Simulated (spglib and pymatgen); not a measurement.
Eu3(B3Rh4)2 in Fmmm

Space group Fmmm (No. 69); a = 5.564 Å, b = 9.852 Å, c = 17.189 Å, α = 90.00°, β = 90.00°, γ = 90.00°

| atom | site | symmetry | x | y | z |
|---|---|---|---|---|---|
| Eu | 8i | mm2 | 0.0000 | 0.0000 | 0.3169 |
| Eu | 4b | mmm | 0.5000 | 0.5000 | 0.5000 |
| B | 8h | m2m | 0.0000 | 0.1650 | 0.0000 |
| B | 16m | m.. | 0.0000 | 0.1611 | 0.1708 |
| Rh | 16j | ..2 | 0.2500 | 0.2500 | 0.0847 |
| Rh | 8f | 222 | 0.2500 | 0.2500 | 0.2500 |
| Rh | 8i | mm2 | 0.0000 | 0.0000 | 0.0873 |

Question: How many optical modes are there at Γ, of which symmetry, and which show in IR and Raman spectra?

Answer: Point group mmm, 17 atoms in the primitive cell, 51 modes. Γ = 6Ag + 4B1g + 6B2g + 8B3g + 2Au + 8B1u + 9B2u + 8B3u. Acoustic: B1u + B2u + B3u. IR active: 7B1u + 8B2u + 7B3u. Raman active: 6Ag + 4B1g + 6B2g + 8B3g. Silent: 2Au. (Labels as in phonopy's character tables, standard setting.)

The structure is the DFT-relaxed one (GGA, GGA+U or r2SCAN) of Materials Project entry mp-672322. By spglib and pymatgen, symprec 0.01 Å.
